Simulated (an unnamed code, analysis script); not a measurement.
# Easy axis and orbital moments of EuMg2Bi2

Which way do the moments of EuMg2Bi2 point, and how firm is the answer?

Program: the unnamed code. Level of theory: PBE, PAW set soft_1. Results are calculated unless marked as measured.

In doubt: warnings of the run leave room for a lower electronic state (in some of the runs), so energies may not be the lowest and differences between runs may mislead.

### 1. The structure

The structure is trigonal, space group P-3m1 (No. 164). The conventional cell has a = 4.772 Å, b = 4.772 Å, c = 7.837 Å, α = 90.00°, β = 90.00°, γ = 120.00°. Eu has 6 Bi at 3.38 Å nearest. Mg has 4 Bi at 2.92 to 2.96 Å nearest. Nearest to Bi lie 4 Mg at 2.92 to 2.96 Å and 3 Eu at 3.38 Å. Farther neighbours are not listed.

### 2. Collinear start 1: ferro +

The order that a run ends on hangs on its start, so several orders are typed, some in doubled cells, and the lowest is carried on.

File input.yaml:

```yaml
crystal:
  lattice:
    - [4.7716, 0.0, 0.0]
    - [-2.3858, 4.1323268167, 0.0]
    - [0.0, 0.0, 7.8365]
  atoms:
    - { symbol: Eu, position: [0.0, 0.0, 0.0], spin: 7.0 }
    - { symbol: Mg, position: [0.6666666667, 0.3333333333, 0.6276] }
    - { symbol: Mg, position: [0.3333333333, 0.6666666667, 0.3724] }
    - { symbol: Bi, position: [0.6666666667, 0.3333333333, 0.24992] }
    - { symbol: Bi, position: [0.3333333333, 0.6666666667, 0.75008] }
magnetization:
  spin_polarized: true
kpoints:
  mp_grid: { grid: [8, 8, 4] }
hamiltonian:
  xc: pbe
  pseudopotentials: { kind: paw, paw: { folder: soft_1 } }
scf:
  occupations: { method: fermi_dirac, width: 0.05 }
  max_iter: 120
  convergence: { dr2_threshold: 1.0e-08 }
  lower_state_search: "off"
```

Command:

```bash
dft run input.yaml --threads 16 --pin off --max-ram 92160MiB --backend cuda --events-out ev --progress --plain --runs-dir out --max-vram 78GiB
```

Numbers of over 12 decimals in the logs are rounded to 6 here.

What it wrote:

```text
Engine: dft, aarch64-unknown-linux-gnu
Pseudopotentials: kind: paw
Pseudopotential: Eu, paw, valence charge 17, recommended cutoff 420 eV (normal), soft_1/Eu.paw
Pseudopotential: Mg, paw, valence charge 10, recommended cutoff 420 eV (normal), soft_1/Mg.paw
Pseudopotential: Bi, paw, valence charge 15, recommended cutoff 420 eV (normal), soft_1/Bi.paw
Functional definition: PBE
  parameter kappa = 0.804
  parameter beta = 0.066725
  exchange = pbe_x(kappa = kappa, mu = beta*pi^2/3)
  correlation = pbe_c(beta = beta)
concurrent solve slots: 14 of 16 are kept, ahead of what memory takes: no pass of the eigensolver takes more rounds on 14
device memory: the entry about to start is reckoned to put 13.2 GiB on a device that reports 172.7 GiB free (of which the cap on the GPU budget leaves the run 78.0 GiB)
GPU FFT provider: cuFFT
GPU libraries: cuBLAS 13.8.1, cuFFT 12.4.0, cuSOLVER 12.3.2
GPU matrix products: emulated (plane waves: as basis.precision tells), large ones in fixed point in workspaces of 1.00 GiB
Crystal: 5 atoms, lattice volume = 154.519 Å³
Basis set: ecut = 420 eV, 3009 PW (Γ)
Bands: 45, of which v1, the nominal top of the filled ones, is band 34 counted from 1 (33 counted from 0)
Symmetry: 12 space group operations
Space group: P-3m1 (ITA 164), of the structure as read, at distance tolerance 5.4e-5 Å
Magnetic group: BNS 164.85 (UNI 1315), of the structure as read, at distance tolerance 5.4e-5 Å
k-points: 35 of 256
Non-local potential: Eu, projectors of the file, l = 0: 3, l = 1: 2, l = 2: 2, l = 3: 3
Non-local potential: Mg, projectors of the file, l = 0: 3, l = 1: 2, l = 2: 1
Non-local potential: Bi, projectors of the file, l = 0: 2, l = 1: 2, l = 2: 2, l = 3: 1
PAW form: soft (Blöchl's): semilocal exchange-correlation on the pseudo side does not see the compensation charge
PAW one-centre angular grid: Eu, 590 points (default); XC on 64 Gauss nodes
PAW one-centre angular grid: Mg, 110 points (default); XC on 64 Gauss nodes
PAW one-centre angular grid: Bi, 590 points (default); XC on 64 Gauss nodes
Initial density: superposition of atomic densities (chi_scale 0.1, normalization cell)
Starting moments: Σ|m| = 7 μB on 1 of 5 sites
Initial wavefunctions: pseudopotential atomic-orbital guess
GPU buffer pool allocated for 55296 grid points (all kernels)
GPU transforms: local potential and band sums: pruned to the plane-wave sphere, on 32×32×54
Functional: x = pbe(κ = 0.804, μ = 0.219515), c = pbe(β = 0.066725)
SCF iter   1: F=—  HF=-37414.356733 eV  |F-HF|=—  |Δ(HF+E_count)|=         —  Δρ=1.49e-1 (↑1.49e-1 ↓1.07e-1)  dr2=5.28e0  dr2_m=2.30e1  M=7.000 μB ∫|m|=7.563 μB  β_m=1.00  ethr=3.10e-3  ⟨swp⟩=7.7  Hψ=13336  notcnv=0  defer=3
preconditioner: auto → Resta (q_TF=auto, 2.374 Å⁻¹)  ε∞=6.7  [insulator: Δε(μ)=0.250 eV  Ē_g=5.979 eV  σ=0.050 eV  W_gap=0.83  n_scr=34 (ndim 8)  ℏωp=14.3 eV  f_vac=0.007  D(μ)=0.05/eV (n_scr^D=0)  ε∞_Penn≈6.7]
spin=Collinear: Resta preconditioning applied to the charge; magnetization (m = ρ↑ − ρ↓) channel mixes plain (no charge-response kernel on spin).
SCF iter   2: F=—  HF=-37407.615831 eV  |F-HF|=—  |Δ(HF+E_count)|=    6.74e0  Δρ=2.60e-2 (↑2.60e-2 ↓1.45e-2)  dr2=1.32e0  dr2_m=4.58e-1  M=7.000 μB ∫|m|=7.337 μB  β_m=1.00  ethr=3.10e-3  ⟨swp⟩=3.6  Hψ=8080  notcnv=0  defer=99
SCF iter   3: F=—  HF=-37410.067489 eV  |F-HF|=—  |Δ(HF+E_count)|=    2.45e0  Δρ=6.75e-3 (↑6.75e-3 ↓5.35e-3)  dr2=3.79e-1  dr2_m=4.73e-3  M=6.999 μB ∫|m|=7.241 μB  β_m=1.00  ethr=1.98e-3  ⟨swp⟩=3.5  Hψ=6911  notcnv=0  defer=134
SCF iter   4: F=—  HF=-37412.772624 eV  |F-HF|=—  |Δ(HF+E_count)|=    2.71e0  Δρ=1.03e-2 (↑1.03e-2 ↓2.57e-3)  dr2=1.88e-1  dr2_m=4.77e-2  M=6.979 μB ∫|m|=7.144 μB  β_m=0.30  ethr=5.66e-4  ⟨swp⟩=3.8  Hψ=6688  notcnv=0  defer=184
SCF iter   5: F=—  HF=-37414.665286 eV  |F-HF|=—  |Δ(HF+E_count)|=    1.89e0  Δρ=1.09e-2 (↑1.09e-2 ↓4.59e-3)  dr2=3.24e-1  dr2_m=1.99e-2  M=7.000 μB ∫|m|=7.240 μB  β_m=1.00  ethr=2.80e-4  ⟨swp⟩=4.4  Hψ=7130  notcnv=0  defer=184
SCF iter   6: F=—  HF=-37415.294617 eV  |F-HF|=—  |Δ(HF+E_count)|=   6.29e-1  Δρ=2.83e-3 (↑2.83e-3 ↓2.04e-3)  dr2=3.00e-2  dr2_m=1.21e-3  M=6.998 μB ∫|m|=7.187 μB  β_m=1.00  ethr=2.80e-4  ⟨swp⟩=3.5  Hψ=7313  notcnv=0  defer=301
SCF iter   7: F=—  HF=-37415.609960 eV  |F-HF|=—  |Δ(HF+E_count)|=   3.15e-1  Δρ=1.28e-3 (↑1.28e-3 ↓9.35e-4)  dr2=1.21e-3  dr2_m=1.57e-3  M=6.995 μB ∫|m|=7.171 μB  β_m=0.30  ethr=4.47e-5  ⟨swp⟩=2.9  Hψ=5329  notcnv=0  defer=314
SCF iter   8: F=—  HF=-37415.731829 eV  |F-HF|=—  |Δ(HF+E_count)|=   1.22e-1  Δρ=1.13e-3 (↑1.13e-3 ↓8.24e-4)  dr2=4.76e-4  dr2_m=1.32e-3  M=6.995 μB ∫|m|=7.174 μB  β_m=0.30  ethr=1.81e-6  ⟨swp⟩=2.5  Hψ=5381  notcnv=0  defer=314
Mixer restart at iter 8: flushing history
spin-set hold released at iteration 8 (site moments contracting): the magnetisation degrees of freedom join the quasi-Newton model from the next iteration; the mixer history was flushed
SCF iter   9: F=—  HF=-37415.787530 eV  |F-HF|=—  |Δ(HF+E_count)|=   5.57e-2  Δρ=7.86e-4 (↑3.18e-4 ↓7.86e-4)  dr2=1.18e-3  dr2_m=2.48e-4  M=6.997 μB ∫|m|=7.182 μB  β_m=0.65  ethr=7.10e-7  ⟨swp⟩=2.0  Hψ=4656  notcnv=0  defer=313
SCF iter  10: F=—  HF=-37415.868727 eV  |F-HF|=—  |Δ(HF+E_count)|=   8.12e-2  Δρ=1.24e-2 (↑1.24e-2 ↓2.46e-4)  dr2=2.45e-1  dr2_m=5.51e-2  M=6.966 μB ∫|m|=7.112 μB  β_m=0.39  ethr=7.10e-7  ⟨swp⟩=4.1  Hψ=8358  notcnv=0  defer=313  recentre
SCF iter  11: F=—  HF=-37415.843071 eV  |F-HF|=—  |Δ(HF+E_count)|=   2.57e-2  Δρ=3.13e-4 (↑2.19e-4 ↓3.13e-4)  dr2=4.71e-5  dr2_m=9.60e-5  M=6.997 μB ∫|m|=7.183 μB  β_m=0.57  ethr=7.10e-7  ⟨swp⟩=3.6  Hψ=7104  notcnv=0  defer=299
SCF iter  12: F=—  HF=-37415.843173 eV  |F-HF|=—  |Δ(HF+E_count)|=   1.02e-4  Δρ=4.92e-4 (↑4.92e-4 ↓1.34e-4)  dr2=2.23e-4  dr2_m=1.35e-4  M=6.996 μB ∫|m|=7.182 μB  β_m=0.57  ethr=7.03e-8  ⟨swp⟩=2.0  Hψ=4788  notcnv=0  defer=299
SCF iter  13: F=—  HF=-37415.843185 eV  |F-HF|=—  |Δ(HF+E_count)|=   1.19e-5  Δρ=1.13e-4 (↑1.13e-4 ↓1.82e-5)  dr2=2.38e-5  dr2_m=4.40e-6  M=6.996 μB ∫|m|=7.185 μB  β_m=0.79  ethr=7.03e-8  ⟨swp⟩=2.0  Hψ=4200  notcnv=0  defer=299
SCF iter  14: F=—  HF=-37415.843189 eV  |F-HF|=—  |Δ(HF+E_count)|=   4.62e-6  Δρ=1.69e-5 (↑1.69e-5 ↓1.27e-5)  dr2=2.30e-6  dr2_m=2.46e-8  M=6.997 μB ∫|m|=7.186 μB  β_m=0.89  ethr=3.55e-8  ⟨swp⟩=2.0  Hψ=3315  notcnv=0  defer=299
SCF iter  15: F=—  HF=-37415.843560 eV  |F-HF|=—  |Δ(HF+E_count)|=   3.71e-4  Δρ=5.65e-5 (↑5.65e-5 ↓2.46e-6)  dr2=5.72e-6  dr2_m=1.11e-6  M=6.997 μB ∫|m|=7.186 μB  β_m=0.89  ethr=3.43e-9  ⟨swp⟩=2.0  Hψ=4809  notcnv=0  defer=299
SCF iter  16: F=—  HF=-37415.843560 eV  |F-HF|=—  |Δ(HF+E_count)|=   3.13e-7  Δρ=3.23e-5 (↑3.23e-5 ↓1.04e-6)  dr2=1.85e-6  dr2_m=3.65e-7  M=6.997 μB ∫|m|=7.186 μB  β_m=0.73  ethr=3.43e-9  ⟨swp⟩=1.2  Hψ=2885  notcnv=0  defer=299
SCF iter  17: F=—  HF=-37415.843560 eV  |F-HF|=—  |Δ(HF+E_count)|=   2.23e-7  Δρ=4.44e-6 (↑4.44e-6 ↓5.90e-7)  dr2=3.74e-8  dr2_m=7.54e-9  M=6.997 μB ∫|m|=7.186 μB  β_m=0.85  ethr=2.76e-9  ⟨swp⟩=1.5  Hψ=3087  notcnv=0  defer=299
SCF iter  18: F=-37415.843560 eV  HF=-37415.843560 eV  |F-HF|=6.26e-10  |Δ(HF+E_count)|=   3.22e-9  Δρ=5.61e-7 (↑5.61e-7 ↓1.93e-7)  dr2=6.10e-10  dr2_m=8.45e-11  M=6.997 μB ∫|m|=7.186 μB  ethr=1.49e-11  ⟨swp⟩=9.6  Hψ=12707  notcnv=0
SCF 1 converged in 18 iterations: F = -37415.843560 eV  dr2 = 6.10e-10
  greatest PAW one-centre occupation: 1.000 electrons in one spin orbital (limit 2), on the Mg atom at site 2 (counted from 0), in its partial waves of l = 0
SCF converged after 18 iterations
Magnetization: 6.9966 μB (36.9983 up, 30.0017 down)
Absolute magnetization: 7.1889 μB (∫|ρ↑−ρ↓|, with the PAW one-centre terms)
Spin contamination: 0.0184 ħ² per cell (⟨S²⟩ above its minimum at these occupations)
Per-site moments (μB) at R_I (Å): [(6.886125, 1.394293), (-0.00523024, 1.203386), (-0.00523024, 1.203386), (-0.021676, 1.203386), (-0.021676, 1.203386)]
Free energy (F): -37415.843560 eV
Harris-Foulkes:  -37415.843560 eV  (|F-HF|=6.26e-10)
Internal energy: -37415.833456 eV  (E = F + TS)
E sigma→0 (E₀):  -37415.838508 eV
Entropy (-TS):   -0.010104 eV (-2.021 meV/atom)
Fermi energy:    8.912370 eV
--- Per-component energies (eV) ---
  E_band       = -958.871830
  E_kinetic    = 947.067389
  E_local      = -8589.363372  (includes V_loc(G=0)·N_el)
  E_nonlocal   = 1882.011950
  E_hartree    = 3168.389908
  E_xc         = -500.432849
  E_vxc        = -499.385689  (∫ρ·V_xc dr)
  E_paw        = -28402.092902  (= ΣΔE_a)
  E_vpaw       = -1035.982790  (= ΣTr[D̂ρ^β])
  E_aug_tail   = 0.000107  (compensation charges beyond the density's cutoff)
  E_ewald      = -5921.413687
  E_smearing   = -0.010104  (= −TS)
  E_closure    = 0.000000  (closes the sum)
  Σ components = -37415.843560   (vs F -37415.843560, Δ=0.00e0)
```

Elapsed: 2.5 s, on 1 × NVIDIA GB200 with 16 threads of Arm Neoverse V2, shared host; peak memory 1.1 GiB.

It ends ferromagnetic, with 6.89 μB on the largest site.

### 3. Collinear start 2: antiferro q=(0,1/2,0) +-

The density is converged from the given moments; the state reached depends on that start.

input.yaml, the sections that differ from step 2:

```yaml
crystal:
  lattice:
    - [4.7716, 0.0, 0.0]
    - [-4.7716, 8.2646536334, 0.0]
    - [0.0, 0.0, 7.8365]
  atoms:
    - { symbol: Eu, position: [0.0, 0.0, 0.0], spin: 7.0 }
    - { symbol: Eu, position: [0.0, 0.5, 0.0], spin: -7.0 }
    - { symbol: Mg, position: [0.6666666667, 0.1666666666, 0.6276] }
    - { symbol: Mg, position: [0.6666666667, 0.6666666666, 0.6276] }
    - { symbol: Mg, position: [0.3333333333, 0.3333333334, 0.3724] }
    - { symbol: Mg, position: [0.3333333333, 0.8333333333, 0.3724] }
    - { symbol: Bi, position: [0.6666666667, 0.1666666666, 0.24992] }
    - { symbol: Bi, position: [0.6666666667, 0.6666666666, 0.24992] }
    - { symbol: Bi, position: [0.3333333333, 0.3333333334, 0.75008] }
    - { symbol: Bi, position: [0.3333333333, 0.8333333333, 0.75008] }
kpoints:
  mp_grid: { grid: [8, 4, 4] }
# magnetization, hamiltonian, scf: as in step 2
```

What it wrote:

```text
[...]
GPU FFT provider: cuFFT
GPU libraries: cuBLAS 13.8.1, cuFFT 12.4.0, cuSOLVER 12.3.2
[...]
Crystal: 10 atoms, lattice volume = 309.037 Å³
Basis set: ecut = 420 eV, 6023 PW (Γ)
Bands: 89, of which v1, the nominal top of the filled ones, is band 67 counted from 1 (66 counted from 0)
Symmetry: 4 space group operations
[...]
k-points: 46 of 128
[...]
Free energy (F): -74831.671969 eV
[...]
Internal energy: -74831.651521 eV  (E = F + TS)
E sigma→0 (E₀):  -74831.661745 eV
Entropy (-TS):   -0.020448 eV (-2.045 meV/atom)
Fermi energy:    8.945945 eV
[...]
[key lines of the parts left out:]
SCF converged after 18 iterations
Magnetization: -0.0000 μB (67.0000 up, 67.0000 down)
```

Run time: 5.3 s. Hardware: 1 × NVIDIA GB200 with 16 threads; peak memory 1.1 GiB; 53 s of CPU time.

It ends antiferromagnetic, with 6.89 μB on the largest site.

### 4. Which start is lowest

```csv
typed order,atoms,final state,energy (meV/atom),largest moment (μB)
ferro +,5,ferromagnetic,0.00,6.89
"antiferro q=(0,1/2,0) +-",10,antiferromagnetic,1.52,6.89
```

The session goes on from the lowest state with moments found, typed ferro +.

Spin moment in the atom's sphere by atom:

```csv
atom,spin moment in the atom's sphere (μB)
Eu1,6.89
Mg2,-0.01
Mg3,-0.01
Bi4,-0.02
Bi5,-0.02
```

Tables count atoms from 1; parts of the log count from 0.

### 5. Denser mesh

Levels at the Fermi energy are partly filled, so moments and energy differences can hang on the k-mesh, and the state is solved again on a denser one.

input.yaml, the sections that differ from step 3:

```yaml
crystal:
  lattice:
    - [4.7716, 0.0, 0.0]
    - [-2.3858, 4.1323268167, 0.0]
    - [0.0, 0.0, 7.8365]
  atoms:
    - { symbol: Eu, position: [0.0, 0.0, 0.0], spin: 6.89 }
    - { symbol: Mg, position: [0.6666666667, 0.3333333333, 0.6276] }
    - { symbol: Mg, position: [0.3333333333, 0.6666666667, 0.3724] }
    - { symbol: Bi, position: [0.6666666667, 0.3333333333, 0.24992] }
    - { symbol: Bi, position: [0.3333333333, 0.6666666667, 0.75008] }
kpoints:
  mp_grid: { grid: [9, 9, 5] }
basis:
  ecutwfc: 420.0
checkpoint:
  read: start
  write: ck
  compress: false
  write_wavefunctions: false
  write_every: 100000
# magnetization, hamiltonian, scf: as in step 3
```

What it wrote:

```text
[...]
Absolute magnetization: 7.1903 μB (∫|ρ↑−ρ↓|, with the PAW one-centre terms)
[...]
Per-site moments (μB) at R_I (Å): [(6.886735, 1.394293), (-0.00526033, 1.203386), (-0.00526033, 1.203386), (-0.021732, 1.203386), (-0.021732, 1.203386)]
Free energy (F): -37415.845096 eV
[...]
Internal energy: -37415.835616 eV  (E = F + TS)
E sigma→0 (E₀):  -37415.840356 eV
Entropy (-TS):   -0.009480 eV (-1.896 meV/atom)
Fermi energy:    8.917111 eV
[...]
[key lines of the parts left out:]
SCF converged after 6 iterations
Magnetization: 6.9976 μB (36.9988 up, 30.0012 down)
```

The job ended after 1.5 s (1 × NVIDIA GB200 with 16 threads; peak memory 1.1 GiB).

Spin moment in the atom's sphere by atom:

```csv
atom,spin moment in the atom's sphere (μB)
Eu1,6.89
Mg2,-0.01
Mg3,-0.01
Bi4,-0.02
Bi5,-0.02
```

The run ends ferromagnetic, with a net moment of 7.00 μB a cell.

The folder named start holds the saved collinear state.

### 6. Moments along [001], mesh 7×7×4

Spin–orbit coupling ties the moments to the lattice. One self-consistent run is made for each direction, alike in all else, and the energies are subtracted.

File input.yaml:

```yaml
crystal:
  lattice:
    - [4.7716, 0.0, 0.0]
    - [-2.3858, 4.1323268167, 0.0]
    - [0.0, 0.0, 7.8365]
  atoms:
    - { symbol: Eu, position: [0.0, 0.0, 0.0], spin: 6.89, spin_axis: [0.0, 0.0, 1.0] }
    - { symbol: Mg, position: [0.6666666667, 0.3333333333, 0.6276] }
    - { symbol: Mg, position: [0.3333333333, 0.6666666667, 0.3724] }
    - { symbol: Bi, position: [0.6666666667, 0.3333333333, 0.24992] }
    - { symbol: Bi, position: [0.3333333333, 0.6666666667, 0.75008] }
kpoints:
  mp_grid: { grid: [7, 7, 4] }
hamiltonian:
  xc: pbe
  pseudopotentials: { kind: paw_fr, paw: { folder: soft_1 } }
scf:
  occupations: { method: fermi_dirac, width: 0.05 }
  max_iter: 120
  convergence: { dr2_threshold: 1.0e-08 }
  lower_state_search: "off"
basis:
  ecutwfc: 420.0
magnetization:
  noncollinear: true
  spin_orbit: true
output:
  hubbard: { sites: [{ species: Eu, l: f }] }
```

What it wrote:

```text
Eu: projections on atomic orbitals take those of the free atom [Kr 4d10] 4f7 5s2 5p6 5d0 6s2, of charge +0.00 (hamiltonian.pseudopotentials.projection_atoms); the dataset's partial waves leave at most 1.0e-3 of an orbital's norm unspanned inside its sphere
[...]
Crystal: 5 atoms, lattice volume = 154.519 Å³
Basis set: ecut = 420 eV, 3009 PW (Γ)
Bands: 82, of which v1, the nominal top of the filled ones, is band 67 counted from 1 (66 counted from 0)
Symmetry: 6 space group operations + 6 with time reversal
[...]
k-points: 28 of 196 (time reversal used)
Projection manifold: j_resolved (fully-relativistic pseudo-atomic orbitals)
[...]
Starting moments: Σ|m| = 6.89 μB on 1 of 5 sites
[...]
SCF iter   1: F=—  HF=-37507.572255 eV  |F-HF|=—  |Δ(HF+E_count)|=         —  Δρ=2.50e-1  dr2=5.53e0  dr2_m=2.21e1  ethr=3.10e-3  |M|=6.94e0 ∫|m|=7.47e0 μB  |m|>n=0.0e0 m-floor=0.0e0 τ_xc=0.0e0 mc-row=0.0e0  β_m=1.00  ⟨swp⟩=8.9  Hψ=12231  notcnv=0
[...]
spin=Noncollinear: Kerker preconditioning applied to the charge; magnetization (m_x, m_y, m_z) channels mix plain (no charge-response kernel on spin).
SCF iter   2: F=—  HF=-37500.826095 eV  |F-HF|=—  |Δ(HF+E_count)|=    6.75e0  Δρ=3.91e-2  dr2=1.91e0  dr2_m=5.41e-1  ethr=3.10e-3  |M|=6.94e0 ∫|m|=7.28e0 μB  |m|>n=1.3e-3 m-floor=1.3e-3 τ_xc=1.0e-3 mc-row=1.3e-3  β_m=1.00  ⟨swp⟩=4.9  Hψ=7048  notcnv=0  defer=16
[...]
SCF iter   8: F=—  HF=-37508.873216 eV  |F-HF|=—  |Δ(HF+E_count)|=   1.23e-1  Δρ=4.61e-3  dr2=3.12e-2  dr2_m=3.28e-3  ethr=1.52e-4  |M|=6.97e0 ∫|m|=7.15e0 μB  |m|>n=0.0e0 m-floor=0.0e0 τ_xc=9.3e-4 mc-row=0.0e0  β_m=0.30  ⟨swp⟩=2.9  Hψ=3962  notcnv=0  defer=154
[...]
SCF iter  10: F=—  HF=-37508.948956 eV  |F-HF|=—  |Δ(HF+E_count)|=   3.28e-2  Δρ=4.39e-3  dr2=3.07e-2  dr2_m=3.49e-3  ethr=4.85e-6  |M|=6.97e0 ∫|m|=7.16e0 μB  |m|>n=0.0e0 m-floor=0.0e0 τ_xc=8.9e-4 mc-row=0.0e0  β_m=0.39  ⟨swp⟩=2.8  Hψ=4045  notcnv=0  defer=141
[...]
SCF 1 converged in 18 iterations: F = -37508.960842 eV  dr2 = 2.85e-9
[...]
SCF converged after 18 iterations
[...]
site 2: m = (+0.0000, -0.0000, -0.0035) μB, |m| = 0.0035 μB  (R = 1.20 Å)
  site 3: m = (+0.0000, +0.0000, -0.0218) μB, |m| = 0.0218 μB  (R = 1.20 Å)
  site 4: m = (+0.0000, +0.0000, -0.0218) μB, |m| = 0.0218 μB  (R = 1.20 Å)
Free energy (F): -37508.960842 eV
[...]
Internal energy: -37508.946096 eV  (E = F + TS)
E sigma→0 (E₀):  -37508.953469 eV
Entropy (-TS):   -0.014747 eV (-2.949 meV/atom)
Fermi energy:    8.961304 eV
[...]
--- Band table (eV; the first three rows and the last of 28) ---
[...]
--- Occupation matrices: 1 shell (Löwdin-built; ε = 2.00e-2, provisional) ---
  Eu0 f_4F: site group D3d (-3m)
  Eu0 f_4F spinor Tr n = 6.9188  λ = 0.000 0.002 0.002 0.003 0.005 0.005 0.006 0.956 0.976 0.984 0.994 0.994 0.995 0.996  [7× z3 0.14 E1/2u(0.71) | 7× y(3x2-y2) 0.14 E1/2u(0.71)]
  Tr n, λ and their labels are of the run-group-symmetrised matrices; stabiliser: 12 of 24 elements of G0×{1,Θ} (closed), max defect 1.9e-15 at τ = 4.2e-3
```

Wall time 2.9 s (1 × NVIDIA GB200 with 16 threads); peak memory 1.6 GiB.

It ends ferromagnetic, with 6.83 μB on the largest site. The orbital moment of Eu no. 1 has a size of 0.13 μB.

Orbital moment of the d or f shell by atom:

```csv
atom,x (μB),y (μB),z (μB),size
Eu1,0.000,0.000,-0.128,0.128
```

### 7. Moments along [100], mesh 7×7×4

input.yaml: that of step 6 with these lines changed.

```diff
@@ -6,3 +6,3 @@
   atoms:
-    - { symbol: Eu, position: [0.0, 0.0, 0.0], spin: 6.89, spin_axis: [0.0, 0.0, 1.0] }
+    - { symbol: Eu, position: [0.0, 0.0, 0.0], spin: 6.89, spin_axis: [1.0, 0.0, 0.0] }
     - { symbol: Mg, position: [0.6666666667, 0.3333333333, 0.6276] }
```

What it wrote:

```text
[...]
Crystal: 5 atoms, lattice volume = 154.519 Å³
Basis set: ecut = 420 eV, 3009 PW (Γ)
Bands: 82, of which v1, the nominal top of the filled ones, is band 67 counted from 1 (66 counted from 0)
Symmetry: 4 space group operations
[...]
k-points: 60 of 196
Projection manifold: j_resolved (fully-relativistic pseudo-atomic orbitals)
[...]
Entropy (-TS):   -0.014364 eV (-2.873 meV/atom)
Fermi energy:    8.962464 eV
[...]
--- Band table (eV; the first three rows and the last of 60) ---
[...]
--- Occupation matrices: 1 shell (Löwdin-built; ε = 2.00e-2, provisional) ---
  Eu0 f_4F: site group D3d (-3m)
  Eu0 f_4F spinor Tr n = 6.9186  λ = 0.000 0.002 0.003 0.003 0.005 0.005 0.005 0.956 0.976 0.987 0.991 0.994 0.996 0.997  [7× x(x2-3y2) 0.14 E1/2u(0.72) | yz2 0.46 E1/2u(0.64) | 6× xyz 0.17 E1/2u(0.72)]
[...]
[key lines of the parts left out:]
SCF converged after 18 iterations
Free energy (F): -37508.961400 eV
```

Elapsed: 4.8 s, on 1 × NVIDIA GB200 with 16 threads; peak memory 1.7 GiB.

It ends ferromagnetic, with 6.83 μB on the largest site, -0.558 meV from the first direction. The orbital moment of Eu no. 1 has a size of 0.13 μB.

(Continued in part 2 of 2.)

[Logs and program files are shortened in this print: banners, set-up blocks, solver, clock and traceback lines can be left out without a mark of their own.]

[Logs are printed without paths, hosts, clocks, repeated set-up lines and the standing remarks that a program may print on its own settings, such as how far it seeks lower states.]

[Hosts, paths, dates, database ids (printed as entryN), source tags and the programs' standing remarks are cut or masked in the printed files.]
